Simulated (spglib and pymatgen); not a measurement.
# KBaB(PO4)2: one structure

The cell below is in an arbitrary setting: basis, origin, orientation and order of atoms are not standard.

```yaml
crystal:
  lattice:
    - [10.22063, -5.14652, -7.29186]
    - [5.07029, 0.00000, -7.29186]
    - [0.08005, 5.14652, 7.29186]
  atoms:
    - { symbol: B, position: [0.89145, 0.60148, 0.90122] }
    - { symbol: B, position: [0.14665, 0.59108, 0.64602] }
    - { symbol: Ba, position: [0.65065, 0.46398, 0.77242] }
    - { symbol: Ba, position: [0.01785, 0.22958, 0.40522] }
    - { symbol: K, position: [0.51815, 0.45778, 0.13432] }
    - { symbol: K, position: [0.37975, 0.23458, 0.27272] }
    - { symbol: O, position: [0.66815, 0.86948, 0.84072] }
    - { symbol: O, position: [0.36855, 0.31158, 0.69512] }
    - { symbol: O, position: [0.71235, 0.09678, 0.38292] }
    - { symbol: O, position: [0.00495, 0.54578, 0.84792] }
    - { symbol: O, position: [0.09335, 0.86898, 0.75952] }
    - { symbol: O, position: [0.20845, 0.63158, 0.08762] }
    - { symbol: O, position: [0.03065, 0.65818, 0.70702] }
    - { symbol: O, position: [0.33305, 0.88238, 0.96302] }
    - { symbol: O, position: [0.94055, 0.66758, 0.12312] }
    - { symbol: O, position: [0.82425, 0.10808, 0.99142] }
    - { symbol: O, position: [0.41455, 0.89048, 0.55772] }
    - { symbol: O, position: [0.23685, 0.78288, 0.57882] }
    - { symbol: O, position: [0.95245, 0.31458, 0.78522] }
    - { symbol: O, position: [0.62835, 0.76478, 0.46692] }
    - { symbol: O, position: [0.80315, 0.61328, 0.16912] }
    - { symbol: O, position: [0.08615, 0.53348, 0.42272] }
    - { symbol: P, position: [0.52005, 0.94558, 0.62522] }
    - { symbol: P, position: [0.87065, 0.74438, 0.27462] }
    - { symbol: P, position: [0.01875, 0.74908, 0.92492] }
    - { symbol: P, position: [0.17035, 0.94588, 0.77332] }
```

Q: Reduce this cell to its standard setting and name the space group.

A: Monoclinic, point group m, Pearson symbol mS52; the primitive cell holds 26 atoms. Sites, in one of the equivalent choices of origin:

Space group Cc (No. 9); a = 10.3007 Å, b = 10.2930 Å, c = 8.8814 Å, α = 90.00°, β = 124.81°, γ = 90.00°

| atom | site | symmetry | x | y | z |
|---|---|---|---|---|---|
| K | 4a | 1 | 0.1949 | 0.4308 | 0.2499 |
| Ba | 4a | 1 | 0.3096 | 0.1836 | 0.7505 |
| B | 4a | 1 | 0.1248 | 0.1276 | 0.0000 |
| P | 4a | 1 | 0.4485 | 0.1753 | 0.2487 |
| P | 4a | 1 | 0.0493 | 0.0758 | 0.2512 |
| O | 4a | 1 | 0.4735 | 0.0420 | 0.3345 |
| O | 4a | 1 | 0.0350 | 0.6943 | 0.1556 |
| O | 4a | 1 | 0.1133 | 0.2063 | 0.3492 |
| O | 4a | 1 | 0.3731 | 0.5623 | 0.1607 |
| O | 4a | 1 | 0.4893 | 0.2860 | 0.3933 |
| O | 4a | 1 | 0.2667 | 0.2090 | 0.1052 |
| O | 4a | 1 | 0.1523 | 0.0391 | 0.8901 |
| O | 4a | 1 | 0.0947 | 0.0442 | 0.1111 |

Structure: Materials Project mp-1223526, relaxed with DFT. Worked out with spglib and pymatgen to 0.01 Å.
